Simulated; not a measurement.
**Habitual settings against a tight run: Ti₂Ag (P1, 3 atoms in the cell)**

Self-consistent single point.

```
Ti2Ag
1.0
   -1.47266     1.47266     5.91196
    1.47266    -1.47266     5.91196
    1.47266     1.47266    -5.91196
Ti Ag
2 1
Direct
  0.32331   0.33715   0.00239
  0.68184   0.66494   0.00966
  0.99485   0.99790   0.98795
```

Level of theory: LDA (PW92), PAW files made with PBE (plane waves).

Base settings: basis.ecutwfc = 30.9 Ry; kpoints.mp_grid.grid = 9 9 12; hamiltonian.xc = lda; hamiltonian.pseudopotentials = {kind: paw} (the program's default PAW files); scf.occupations.method = fermi_dirac; scf.occupations.width = 0.0073 Ry.

Tight run (finer mesh or higher cutoff; not a proven limit): basis.ecutwfc: 30.9 Ry → 43.4 Ry; kpoints.mp_grid.grid: 9 9 12 → 13 13 17; scf.convergence.dr2_threshold: default (1e-07 eV) → 1e-09 eV. It gave Fermi level (on the code's own zero) 14.57 eV; pressure -7.73 GPa; largest force (vector length) 0.465 eV/Å.

Quick runs, as changes from the base:
- A: the base itself
- B: basis.ecutwfc: 30.9 Ry → 15.4 Ry; kpoints.mp_grid.grid: 9 9 12 → 4 4 4; scf.occupations.method: fermi_dirac → methfessel_paxton; scf.occupations.width: 0.0073 Ry → 0.0367 Ry; kpoints.mp_grid.shift: default → 0.5 0.5 0.5
- C: basis.ecutwfc: 30.9 Ry → 21.7 Ry; kpoints.mp_grid.grid: 9 9 12 → 8 8 8; scf.occupations.method: fermi_dirac → methfessel_paxton; scf.occupations.width: 0.0073 Ry → 0.0367 Ry; kpoints.mp_grid.shift: default → 0.5 0.5 0.5; scf.convergence.dr2_threshold: default (1e-07 eV) → 0.0001 eV
- D: basis.ecutwfc: 30.9 Ry → 15.4 Ry; kpoints.mp_grid.grid: 9 9 12 → 8 8 8; scf.convergence.dr2_threshold: default (1e-07 eV) → 0.001 eV
- E: basis.ecutwfc: 30.9 Ry → 18.4 Ry; kpoints.mp_grid.grid: 9 9 12 → 1 1 1; scf.occupations.method: fermi_dirac → methfessel_paxton; scf.occupations.width: 0.0073 Ry → 0.0367 Ry
- F: kpoints.mp_grid.grid: 9 9 12 → 4 4 4; hamiltonian.xc: lda → pbesol; scf.convergence.dr2_threshold: default (1e-07 eV) → 0.0001 eV [PBEsol]

Energies are extrapolated to zero smearing width, which holds to low order in the width alone.

Dashes: energy of F, another energy zero.

† marks runs with another functional, U, potentials or spin treatment: their distance from the tight run is not a convergence error alone.

The count of work is k-points × plane waves × bands × iterations; it is no time. 

Pressures in the table are the program's without its Pulay estimate, at a fixed set of plane waves; the tight run's value above holds the estimate.

The starting cell comes from a database of computed structures (which also holds hypothetical and non-ambient phases and stackings), without a prior relaxation at this level. Its atoms were displaced at random from the sites of space group no. 139. Spin polarisation is off. In the base run, with a pressure of about -8 GPa the cell is away from its equilibrium volume at this level.

```
run  energy less tight (meV/atom)  pressure less tight (GPa)  largest miss in a force vector (eV/Å)  count of work / tight
---  ----------------------------  -------------------------  -------------------------------------  ---------------------
A                             1.3                      -0.01                                  0.003                   0.19
B                          3517.5                    -167.86                                  0.332                 0.0045
C                            97.7                      -9.29                                  0.057                  0.049
D                          3469.4                    -165.75                                  0.080                  0.026
E                         -1591.6                     -39.44                                  1.587                0.00025
F†                              –                       4.30                                  0.262                  0.011
```

Among the runs at the tight run's level, the energy misses run from 1.3 to 3517.5 meV/atom.

Keys are those of the program.
